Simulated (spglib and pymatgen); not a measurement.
Li2PrSb2: one structure

An unreduced description of a crystal follows.

```cif
data_Li4Pr2Sb4
_chemical_formula_sum 'Li4 Pr2 Sb4'
_space_group_name_H-M_alt 'P 1'
_space_group_IT_number 1
_cell_length_a 12.02755
_cell_length_b 4.61699
_cell_length_c 12.02755
_cell_angle_alpha 90.000
_cell_angle_beta 31.499
_cell_angle_gamma 67.426
loop_
_space_group_symop_operation_xyz
  'x, y, z'
loop_
_atom_site_label
_atom_site_type_symbol
_atom_site_fract_x
_atom_site_fract_y
_atom_site_fract_z
_atom_site_occupancy
Li1 Li 0.78203 0.59550 0.11357 1
Li2 Li 0.90508 0.47245 0.61357 1
Li3 Li 0.28203 0.59550 0.61357 1
Li4 Li 0.15898 0.71855 0.11357 1
Pr1 Pr 0.51462 0.36291 0.11357 1
Pr2 Pr 0.54944 0.82809 0.61357 1
Sb1 Sb 0.28203 0.09550 0.11357 1
Sb2 Sb 0.13521 0.24232 0.61357 1
Sb3 Sb 0.92885 0.94868 0.11357 1
Sb4 Sb 0.78203 0.09550 0.61357 1
```

Q: Reduce this cell to its standard setting and name the space group.

A: Tetragonal, point group 4/mmm, Pearson symbol tP10; the primitive cell holds 10 atoms. Sites, in one of the equivalent choices of origin:

Space group P4/nmm, origin choice 1 (No. 129); a = b = 4.6170 Å, c = 11.1061 Å, α = β = γ = 90.00°

| atom | site | symmetry | x | y | z |
|---|---|---|---|---|---|
| Li | 2c | 4mm | 0.0000 | 0.5000 | 0.3770 |
| Li | 2a | -4m2 | 0.0000 | 0.0000 | 0.0000 |
| Pr | 2c | 4mm | 0.5000 | 0.0000 | 0.2674 |
| Sb | 2c | 4mm | 0.0000 | 0.5000 | 0.1468 |
| Sb | 2b | -4m2 | 0.5000 | 0.5000 | 0.5000 |

The structure is the DFT-relaxed one (GGA, GGA+U or r2SCAN) of Materials Project entry mp-22446. (spglib and pymatgen; tolerance 0.01 Å.)
